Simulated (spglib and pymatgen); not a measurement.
**Pr2Al3Ag in Pmm2**

```cif
data_AgAl3Pr2
_chemical_formula_sum 'Pr2 Al3 Ag1'
_space_group_name_H-M_alt 'Pmm2'
_space_group_IT_number 25
_space_group_name_Hall 'P 2 -2'
_cell_length_a 3.81636
_cell_length_b 4.64068
_cell_length_c 8.07619
_cell_angle_alpha 90.000
_cell_angle_beta 90.000
_cell_angle_gamma 90.000
loop_
_atom_site_label
_atom_site_type_symbol
_atom_site_symmetry_multiplicity
_atom_site_Wyckoff_symbol
_atom_site_fract_x
_atom_site_fract_y
_atom_site_fract_z
_atom_site_occupancy
Pr1 Pr 1 a 0.00000 0.00000 0.99245 1
Pr2 Pr 1 b 0.00000 0.50000 0.50652 1
Al1 Al 1 c 0.50000 0.00000 0.66434 1
Al2 Al 1 c 0.50000 0.00000 0.33356 1
Al3 Al 1 d 0.50000 0.50000 0.83428 1
Ag1 Ag 1 d 0.50000 0.50000 0.16885 1
```

Task: Decompose the zone-centre vibrations into irreducible representations and say which are IR or Raman active.

Result: Point group mm2, 6 atoms in the primitive cell, 18 modes. Γ = 6A1 + 6B1 + 6B2. Acoustic: A1 + B1 + B2. IR active: 5A1 + 5B1 + 5B2. Raman active: 5A1 + 5B1 + 5B2. Silent: none. (Labels as in phonopy's character tables, standard setting.)

Task: Which tensor components does the point group allow?

Result: 
- Point group: mm2
- Centre of inversion: no
- Chiral (Sohncke) group: no
- Spontaneous polarisation: allowed, components z
- Dielectric tensor: 3 independent; non-zero ε11, ε22, ε33
- Piezoelectric tensor: 5 independent; non-zero d15, d24, d31, d32, d33
- Elastic tensor: 9 independent; non-zero C11, C12, C13, C22, C23, C33, C44, C55, C66

(Cartesian frame: a along x, b in the xy plane; Voigt indices.)

Structure: Materials Project mp-1219927, relaxed with DFT. Worked out with spglib and pymatgen to 0.01 Å.
